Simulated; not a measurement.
Computed results, one entry a study.

### Convergence of a linear-scaling basis for 1T-TiS2 zigzag nanoribbon, bare edges (92 atoms)

The cell holds 92 atoms: 32 Ti and 60 S. Its edges and angles: a = 13.640 Å, b = 33.656 Å, c = 14.860 Å, α = 90.0°, β = 90.0°, γ = 90.0°. It derives from TiS2 (1T-TiS2). 1T-TiS2 (a = 3.41 A), rectangular cell with x along the zigzag direction; strip 22 A wide, 4 periods, 12 A of vacuum; not relaxed, displaced by a Gaussian of 0.02 A. Vacuum lies along b and c. The structure's axis is a.

- method: Kohn-Sham DFT, PBE, PAW (set soft_2), plane waves (and 2 further levels or steps)
- program: unnamed code
- settings of one run: cutoff 420 eV, 1×1×1 k-mesh, Gaussian occupations, smearing width 0.05 eV
- cost: 4 runs, 8.8 min in all on 8 threads of Arm Neoverse V2, shared host (the runs of this entry)
- notes: One k-point samples the zone, so gaps and level spacings can miss the band edges. The program’s warnings: xc potential rough in thin density. The geometry was built by rule, was displaced at random and isn’t relaxed at this level: its force components are 0.61 eV/Å r.m.s. Beside vacuum, support functions can miss their usual error bounds without a warning. The main run has no spin polarisation, so moments on Ti can’t form in it, and no Hubbard term. The Brillouin zone is sampled at Γ only, in a cell whose periodic width is 14 Å, which is coarse for a cell with partly filled levels.
- free energy per atom: -1458.8848 eV/atom
- r.m.s. force component: 0.6136 eV/Å
- wall time of the 3 DFT runs: 8.8 min

Against plane waves at 420 eV, the forces differ by 0.5 meV/Å (0.082 %) with support functions medium. At 92 atoms the fastest of the runs at a preset level, support functions low, takes roughly 2.6 times the time of plane waves (whose run also made extra analyses, so the like-for-like ratio is larger), in 31 SCF cycles against 16.

[Hosts, paths, dates, database ids (printed as entryN), source tags and the programs' standing remarks are cut or masked in the printed files.]
